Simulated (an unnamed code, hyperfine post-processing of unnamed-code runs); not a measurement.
# MnInF3: working out a paramagnetic 115In shift

A spin-polarised calculation (DFT, PBEsol+U, plane-wave PAW, default files (PAW set soft_2), collinear spin, scalar-relativistic; the unnamed code) with all Mn moments parallel (S = 2.5 each) puts a spin density ρ↑ − ρ↓ of -0.5401 e/Å³, counted along the moments, at one In nucleus (7 Mn through links of 85 to 93° (13) and 94 to 101° (5)). Take g = 2, spin-only moments and Θ = 0 K (a pure Curie law); γ/2π of 115In is 9.3857 MHz/T.

**Task.** Find the contact field, the hyperfine constant and the contact shift at 320 K and 360 K, supposing that the crystal is a paramagnet with these local moments at both.

1. A spin density ρ_s carries a moment density μB ρ_s, and the contact field is B_c = (2μ₀/3) μB ρ_s. For 1 e/Å³ that is 7.769 T, so B_c = -4.196 T.

2. With H = A S·I summed over the ions, A = γB_c/(2πS) = 9.3857 × −4.196 / 2.5 = -15.8 MHz.

3. In a field B0 the paramagnet reaches only a fraction of saturation, M/M_sat = g μB (S + 1) B0 / [3 k_B (T − Θ)]. At 320 K this is 4.8979e-03 per tesla, or 3.45 % at 7.05 T.

4. The shift is that fraction of B_c over B0, so B0 drops out: δ = -4.196 × 4.8979e-03 × 10⁶ = -20600 ppm at 320 K.

5. At 360 K it scales by (320 − Θ)/(360 − Θ) = 0.889, to -18300 ppm.

6. The sign says that the spin at the nucleus is opposite to the Mn moments, as where spin polarisation outweighs delocalisation. Over this level and the 2 others of the session's ladder with the same moment and an open gap (any hybrids aside), the field runs from -4.34 to -3.54 T. The flip reverses only 2 of the 6 nearest couplings; if all are alike and farther ones are small, Θ would be near -82 K, and at 320 K every shift would be 0.80 times the value at Θ = 0. Orbital and pseudocontact parts are not included.

Measured cost of this study's runs, whether or not they are used above (unnamed code, MnInF3, 10 atoms), all on 4 threads of Arm Neoverse N1, shared host:

| run | level | k-mesh | cutoff | runs | wall time |
| --- | --- | --- | --- | --- | --- |
| relaxation of atoms and fields at the nuclei | PBEsol+U, spin-polarised | 3×5×5 | 420 eV | 1 | 4.5 min |
| SCF and fields at the nuclei | PBEsol+U, spin-polarised | 3×5×5 | 420 eV | 3 | 32 to 71 s each |
| SCF and fields at the nuclei | PBEsol, spin-polarised | 3×5×5 | 420 eV | 1 | 63 s |
| SCF and fields at the nuclei | HSE06, spin-polarised | 2×4×4 | 420 eV | 1 | 4.9 min |
| SCF and fields at the nuclei | r2SCANh, spin-polarised | 2×4×4 | 500 eV | 1 | 6.9 min |
| SCF and fields at the nuclei (altered settings) | PBEsol+U+D4, spin-polarised | 3×5×5 | 420 eV | 1 | 1.8 min |
| SCF and fields at the nuclei (altered settings) | PBEsol+U, spin-polarised | 3×5×5 | 420 eV | 1 | 67 s |

[Hosts, paths, dates, database ids (printed as entryN), source tags and the programs' standing remarks are cut or masked in the printed files.]
